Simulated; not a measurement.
Input (B3LYP-D3(BJ)/def2-TZVP):

Input for the program:
```yaml
crystal:
  periodic: [false, false, false]
  atoms:
    - {symbol: O, position_ang: [-0.94693726, -0.31145282, -1.11884722]}
    - {symbol: O, position_ang: [-0.77070338, -0.26232201, 0.22649669]}
    - {symbol: N, position_ang: [0.33866999, 0.08415511, 0.80502302]}
    - {symbol: O, position_ang: [1.34415961, 0.40383536, 0.14315415]}
basis:
  gaussian:
    orbitals: def2-TZVP
hamiltonian:
  xc: b3lyp
  dispersion: d3bj
total_charge: -1
relax: {f_tol: 0.002, max_steps: 150}
```

Output:

```
Functional definition: B3LYP
integrals: 0.03 GiB planned
608 factors; their error is unknown
mean field: 0.34 GiB planned
mean field evaluation 1: about -7625.2684 eV, gradient 5.2e1 eV
mean field evaluation 2: about -7597.6930 eV, gradient 1.4e2 eV
mean field evaluation 4: about -7629.4871 eV, gradient 1.4e1 eV
mean field evaluation 8: about -7629.8429 eV, gradient 1.9e-1 eV
mean field evaluation 16: about -7629.8617 eV, gradient 1.4e-3 eV
mean field -7629.86170373 eV, -280.3922459062 hartree, gradient 1.1e-5 eV, S^2 0.000000; 0 other end points of the search recorded, 0 dependent functions left out
the calculation of the forces begins
reference -7629.86187130 eV, -280.3922520640 hartree; 16, 16 occupied and 108, 108 virtual orbitals, 608 factors
relax step   1: F+E_penalty+E_count = -7629.93491927 eV  Δ(F+E_penalty+E_count) = +0.000e0 eV  max|allowed force component| = 2.048e0 eV/Å  Δτ_max = 0.0000 Å  (31 SCF iters, accepted)
these checks for a lower state are left out or cut short: starts, cluster_reference, orbital_swaps, neighbouring_geometries, increment
integrals: 0.03 GiB planned
608 factors; their error is unknown
mean field: 0.34 GiB planned
mean field -7629.94838022 eV, -280.3954312082 hartree, gradient 1.3e-5 eV, S^2 0.000000; 0 other end points of the search recorded, 0 dependent functions left out
the calculation of the forces begins
reference -7629.94854681 eV, -280.3954373303 hartree; 16, 16 occupied and 108, 108 virtual orbitals, 608 factors
relax step   2: F+E_penalty+E_count = -7630.02206207 eV  Δ(F+E_penalty+E_count) = -8.714e-2 eV  max|allowed force component| = 1.430e0 eV/Å  Δτ_max = 0.0507 Å  (34 SCF iters, accepted)
these checks for a lower state are left out or cut short: starts, cluster_reference, orbital_swaps, neighbouring_geometries, increment
integrals: 0.03 GiB planned
608 factors; their error is unknown
mean field: 0.34 GiB planned
mean field evaluation 32: about -7629.9910 eV, gradient 7.4e-3 eV
mean field -7629.99099501 eV, -280.3969972730 hartree, gradient 1.9e-5 eV, S^2 0.000000; 0 other end points of the search recorded, 0 dependent functions left out
the calculation of the forces begins
reference -7629.99116072 eV, -280.3970033626 hartree; 16, 16 occupied and 108, 108 virtual orbitals, 608 factors
relax step   3: F+E_penalty+E_count = -7630.06501539 eV  Δ(F+E_penalty+E_count) = -4.295e-2 eV  max|allowed force component| = 3.420e-1 eV/Å  Δτ_max = 0.0417 Å  (35 SCF iters, accepted)
these checks for a lower state are left out or cut short: starts, cluster_reference, orbital_swaps, neighbouring_geometries, increment
integrals: 0.03 GiB planned
608 factors; their error is unknown
mean field: 0.34 GiB planned
mean field -7629.99134193 eV, -280.3970100219 hartree, gradient 2.0e-5 eV, S^2 0.000000; 0 other end points of the search recorded, 0 dependent functions left out
the calculation of the forces begins
reference -7629.99150778 eV, -280.3970161170 hartree; 16, 16 occupied and 108, 108 virtual orbitals, 608 factors
relax step   4: F+E_penalty+E_count = -7630.06531835 eV  Δ(F+E_penalty+E_count) = -3.030e-4 eV  max|allowed force component| = 2.692e-1 eV/Å  Δτ_max = 0.0118 Å  (35 SCF iters, accepted)
these checks for a lower state are left out or cut short: starts, cluster_reference, orbital_swaps, neighbouring_geometries, increment
integrals: 0.03 GiB planned
608 factors; their error is unknown
mean field: 0.34 GiB planned
mean field -7629.99211929 eV, -280.3970385894 hartree, gradient 2.3e-5 eV, S^2 0.000000; 0 other end points of the search recorded, 0 dependent functions left out
the calculation of the forces begins
reference -7629.99228520 eV, -280.3970446867 hartree; 16, 16 occupied and 108, 108 virtual orbitals, 608 factors
relax step   5: F+E_penalty+E_count = -7630.06609112 eV  Δ(F+E_penalty+E_count) = -7.728e-4 eV  max|allowed force component| = 2.350e-1 eV/Å  Δτ_max = 0.0070 Å  (36 SCF iters, accepted)
these checks for a lower state are left out or cut short: starts, cluster_reference, orbital_swaps, neighbouring_geometries, increment
integrals: 0.03 GiB planned
608 factors; their error is unknown
mean field: 0.34 GiB planned
mean field -7629.99301525 eV, -280.3970715154 hartree, gradient 2.4e-5 eV, S^2 0.000000; 0 other end points of the search recorded, 0 dependent functions left out
the calculation of the forces begins
reference -7629.99318112 eV, -280.3970776109 hartree; 16, 16 occupied and 108, 108 virtual orbitals, 608 factors
relax step   6: F+E_penalty+E_count = -7630.06698958 eV  Δ(F+E_penalty+E_count) = -8.985e-4 eV  max|allowed force component| = 1.227e-2 eV/Å  Δτ_max = 0.0034 Å  (36 SCF iters, accepted)
these checks for a lower state are left out or cut short: starts, cluster_reference, orbital_swaps, neighbouring_geometries, increment
integrals: 0.03 GiB planned
608 factors; their error is unknown
mean field: 0.34 GiB planned
mean field -7629.99301531 eV, -280.3970715176 hartree, gradient 2.4e-5 eV, S^2 0.000000; 0 other end points of the search recorded, 0 dependent functions left out
the calculation of the forces begins
reference -7629.99318116 eV, -280.3970776127 hartree; 16, 16 occupied and 108, 108 virtual orbitals, 608 factors
relax step   7: F+E_penalty+E_count = -7630.06699703 eV  Δ(F+E_penalty+E_count) = -7.449e-6 eV  max|allowed force component| = 1.576e-3 eV/Å  Δτ_max = 0.0007 Å  (37 SCF iters, accepted)
integrals: 0.03 GiB planned
608 factors; their error is unknown
mean field: 0.34 GiB planned
mean field evaluation 64: about -7629.9755 eV, gradient 1.1e-4 eV
mean field -7629.99301531 eV, -280.3970715176 hartree, gradient 2.4e-5 eV, S^2 0.000000; 1 other end points of the search recorded, 0 dependent functions left out
the calculation of the forces begins
reference -7629.99318116 eV, -280.3970776127 hartree; 16, 16 occupied and 108, 108 virtual orbitals, 608 factors
Total energy: -7630.06716289 eV, -280.3997963908 hartree
Atom 0 at    -0.872602    -0.287986    -1.126764 Å, force     0.001019     0.000005     0.001576 eV/Å
Atom 1 at    -0.803985    -0.272986     0.255131 Å, force    -0.000145     0.000552    -0.000823 eV/Å
Atom 2 at     0.367064     0.092988     0.839009 Å, force    -0.000085    -0.000655    -0.000386 eV/Å
Atom 3 at     1.274711     0.382200     0.088450 Å, force    -0.000789     0.000098    -0.000368 eV/Å
Dipole moment:     0.109337     0.032578     0.388137 e Å
```

It need not be the lowest isomer of its formula. Whether it binds its extra electron was not tested at this geometry.
